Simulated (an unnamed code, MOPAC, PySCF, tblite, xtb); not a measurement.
Scan of H3As, singlet: map of symmetric stretch and umbrella angle. Scanned: As-H bond length and angle between the As-H bonds and the threefold axis (90 = planar).

Levels: GFN2-xTB, 300 K electronic temperature (tblite); RHF/def2-TZVP (PySCF); PBE/def2-TZVP (PySCF); r2SCAN/def2-TZVP (PySCF); RHF/aug-cc-pVTZ (unnamed code); MP2/aug-cc-pVTZ = MP2 on RHF/aug-cc-pVTZ, cores with 3d frozen run with the unnamed code; CCSD/aug-cc-pVTZ = CCSD on RHF/aug-cc-pVTZ, cores with 3d frozen (unnamed code); CCSD(T)/aug-cc-pVTZ = CCSD(T) on RHF/aug-cc-pVTZ, cores with 3d frozen (unnamed code); CASSCF(8,7)/cc-pVTZ (unnamed code); MRCISD+Q/cc-pVTZ = FIC MRCISD+Q on CASSCF(8,7)/cc-pVTZ, cores with 3d frozen run with the unnamed code; CCSDT/cc-pVDZ = CCSDT on RHF/cc-pVDZ, cores with 3d frozen (unnamed code); CCSDT(Q)/cc-pVDZ = CCSDT(Q) on RHF/cc-pVDZ, cores with 3d frozen (unnamed code); PM3, restricted, heats of formation (MOPAC); PM6, restricted, heats of formation (MOPAC); GFN1-xTB (xtb); RKS-B3LYP/6-31G* = restricted B3LYP/6-31G*, spherical d (PySCF); RHF/STO-3G = restricted Hartree-Fock/STO-3G (PySCF); RMP2/3-21G = restricted MP2 (frozen core)/3-21G (PySCF); RKS-B3LYP/LANL2DZ = PySCF with restricted B3LYP/LANL2DZ, with its core potentials past Ne.

Energies in mEh at chosen points (x: As-H bond length (Å); y: angle between the As-H bonds and the threefold axis (90 = planar) (°)), relative to x = 1.57, y = 123.20:

```json
[
 {"method": "GFN2-xTB", "(1.71, 115.20)": "32.6", "(1.90, 103.20)": "103.1", "(1.85, 99.20)": "110.4", "(1.57, 90)": "112.2", "(1.71, 119.20)": "25.0", "(1.50, 127.20)": "-4.6", "(1.64, 130)": "8.9"},
 {"method": "RHF", "(1.71, 115.20)": "38.1", "(1.90, 103.20)": "145.3", "(1.85, 99.20)": "145.8", "(1.57, 90)": "75.5", "(1.71, 119.20)": "31.6", "(1.50, 127.20)": "0.5", "(1.64, 130)": "18.5"},
 {"method": "PBE", "(1.71, 115.20)": "31.3", "(1.90, 103.20)": "117.8", "(1.85, 99.20)": "121.1", "(1.57, 90)": "70.5", "(1.71, 119.20)": "24.3", "(1.50, 127.20)": "1.0", "(1.64, 130)": "9.7"},
 {"method": "r2SCAN", "(1.71, 115.20)": "35.5", "(1.90, 103.20)": "128.8", "(1.85, 99.20)": "131.0", "(1.57, 90)": "70.9", "(1.71, 119.20)": "28.3", "(1.50, 127.20)": "-0.7", "(1.64, 130)": "12.0"},
 {"method": "RHF/aug-cc-pVTZ", "(1.71, 115.20)": "37.9", "(1.90, 103.20)": "144.1", "(1.85, 99.20)": "144.1", "(1.57, 90)": "73.1", "(1.71, 119.20)": "31.5", "(1.50, 127.20)": "0.6", "(1.64, 130)": "18.6"},
 {"method": "MP2/aug-cc-pVTZ", "(1.71, 115.20)": "37.0", "(1.90, 103.20)": "134.8", "(1.85, 99.20)": "134.8", "(1.57, 90)": "68.6", "(1.71, 119.20)": "30.2", "(1.50, 127.20)": "-0.6", "(1.64, 130)": "13.8"},
 {"method": "CCSD/aug-cc-pVTZ", "(1.71, 115.20)": "34.1", "(1.90, 103.20)": "125.5", "(1.85, 99.20)": "127.5", "(1.57, 90)": "70.0", "(1.71, 119.20)": "27.4", "(1.50, 127.20)": "0.6", "(1.64, 130)": "13.1"},
 {"method": "CCSD(T)/aug-cc-pVTZ", "(1.71, 115.20)": "33.5", "(1.90, 103.20)": "122.4", "(1.85, 99.20)": "124.6", "(1.57, 90)": "69.2", "(1.71, 119.20)": "26.7", "(1.50, 127.20)": "0.7", "(1.64, 130)": "12.2"},
 {"method": "CASSCF(8,7)/cc-pVTZ", "(1.71, 115.20)": "27.9", "(1.90, 103.20)": "110.1", "(1.85, 99.20)": "114.2", "(1.57, 90)": "74.7", "(1.71, 119.20)": "21.6", "(1.50, 127.20)": "3.7", "(1.64, 130)": "11.2"},
 {"method": "MRCISD+Q/cc-pVTZ", "(1.71, 115.20)": "33.7", "(1.90, 103.20)": "123.1", "(1.85, 99.20)": "125.6", "(1.57, 90)": "71.0", "(1.71, 119.20)": "27.0", "(1.50, 127.20)": "0.7", "(1.64, 130)": "12.6"},
 {"method": "CCSDT/cc-pVDZ", "(1.71, 115.20)": "33.5", "(1.90, 103.20)": "123.1", "(1.85, 99.20)": "126.6", "(1.57, 90)": "75.6", "(1.71, 119.20)": "26.5", "(1.50, 127.20)": "1.4", "(1.64, 130)": "12.5"},
 {"method": "CCSDT(Q)/cc-pVDZ", "(1.71, 115.20)": "33.5", "(1.90, 103.20)": "122.9", "(1.85, 99.20)": "126.5", "(1.57, 90)": "75.5", "(1.71, 119.20)": "26.5", "(1.50, 127.20)": "1.4", "(1.64, 130)": "12.4"},
 {"method": "PM3", "(1.71, 115.20)": "37.6", "(1.90, 103.20)": "147.5", "(1.85, 99.20)": "141.2", "(1.57, 90)": "182.5", "(1.71, 119.20)": "32.4", "(1.50, 127.20)": "0.4", "(1.64, 130)": "15.9"},
 {"method": "PM6", "(1.71, 115.20)": "37.6", "(1.90, 103.20)": "153.6", "(1.85, 99.20)": "150.5", "(1.57, 90)": "92.8", "(1.71, 119.20)": "32.0", "(1.50, 127.20)": "2.6", "(1.64, 130)": "19.6"},
 {"method": "GFN1-xTB", "(1.71, 115.20)": "38.0", "(1.90, 103.20)": "127.8", "(1.85, 99.20)": "132.9", "(1.57, 90)": "116.0", "(1.71, 119.20)": "29.8", "(1.50, 127.20)": "-4.7", "(1.64, 130)": "12.1"},
 {"method": "RKS-B3LYP/6-31G*", "(1.71, 115.20)": "33.0", "(1.90, 103.20)": "124.2", "(1.85, 99.20)": "127.9", "(1.57, 90)": "76.7", "(1.71, 119.20)": "25.7", "(1.50, 127.20)": "1.1", "(1.64, 130)": "11.4"},
 {"method": "RHF/STO-3G", "(1.71, 115.20)": "67.8", "(1.90, 103.20)": "229.1", "(1.85, 99.20)": "219.8", "(1.57, 90)": "96.1", "(1.71, 119.20)": "58.7", "(1.50, 127.20)": "-9.9", "(1.64, 130)": "33.0"},
 {"method": "RMP2/3-21G", "(1.71, 115.20)": "28.4", "(1.90, 103.20)": "118.7", "(1.85, 99.20)": "122.8", "(1.57, 90)": "70.2", "(1.71, 119.20)": "21.8", "(1.50, 127.20)": "4.4", "(1.64, 130)": "11.9"},
 {"method": "RKS-B3LYP/LANL2DZ", "(1.71, 115.20)": "30.1", "(1.90, 103.20)": "118.3", "(1.85, 99.20)": "122.2", "(1.57, 90)": "69.1", "(1.71, 119.20)": "22.9", "(1.50, 127.20)": "3.2", "(1.64, 130)": "11.2"}
]
```
